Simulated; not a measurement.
Final energies of [acetylene]+ in kcal/mol relative to the state "doublet", each level at its own relaxed geometry (unnamed code in def2-TZVP; the program runs unrestricted). A few starts can't show that the lowest structure is among them.

The multiplicity alone is fixed; the levels may sit in different spatial states of the open shells.

The structure taken as zero, at PBE0/def2-TZVP:

```xyz
4

C     -0.5821     0.0779    -0.2036
C      0.5822    -0.0778     0.2036
H     -1.5949     0.2131    -0.5580
H      1.5949    -0.2132     0.5581
```
Charge +1, spin multiplicity 2.

```
state             ends at PBE0 as   PBE  r2SCAN  B3LYP (VWN5)  PBE0
-------  ------------------------  ----  ------  ------------  ----
quartet  bonds of the start (C2v)  72.6    66.8          72.9     …
doublet  bonds of the start (D∞h)   0.0     0.0           0.0   0.0
```

### Question
Estimate the withheld PBE0 energies.

### Answer

- quartet, PBE0: 68.7

doublet at PBE0: This linear structure has bending modes that are not degenerate, as happens for one component of a Π or Δ state; one real determinant describes such a state only in part.
